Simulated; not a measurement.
Functionals side by side, with their cost (level): KHCO3 (P1, 12 atoms in the cell)

Cell: a = 3.7805 Å, b = 5.7095 Å, c = 8.0880 Å, α = 70.22°, β = 77.39°, γ = 89.98°.

Program: an electronic-structure code, default PAW files made with PBE; each row names its functional.

Base settings: basis.ecutwfc = 420 eV; kpoints.mp_grid.grid = 4 2 2; hamiltonian.xc = hse06; hamiltonian.pseudopotentials = {kind: paw} (the program's default PAW files); scf.occupations.method = fermi_dirac; scf.occupations.width = 0.02 eV.

Differences are taken from HSE06, a reference of convenience: it is no measurement, and no ranking of the functionals follows.

Core times come from one kind of shared machine and are given to one figure; runs under 30 s give none.

The starting cell comes from a database of computed structures (which also holds hypothetical and non-ambient phases and stackings), without a prior relaxation at this level. Its atoms were displaced at random from the sites of space group no. 2. In the base run, with a pressure of about -4 GPa the cell is away from its equilibrium volume at this level. In the base run, forces exceed 1 eV/Å. The program's pressure includes its estimate of the finite-basis (Pulay) stress.

| level | gap on the mesh less reference (eV) | pressure less reference (GPa) | largest difference in the force on any atom (eV/Å) | core time / reference (rough) |
|---|---|---|---|---|
| PBEsol | -1.841 | 1.58 | 0.891 | – |
| PBE0 | 0.775 | -0.04 | 0.007 | 0.8 |
| HSE06 | 0.000 | 0.00 | 0.000 | 1 |

PBEsol ran in under 30 s, against roughly 200 s for HSE06.

Keys are those of the program.
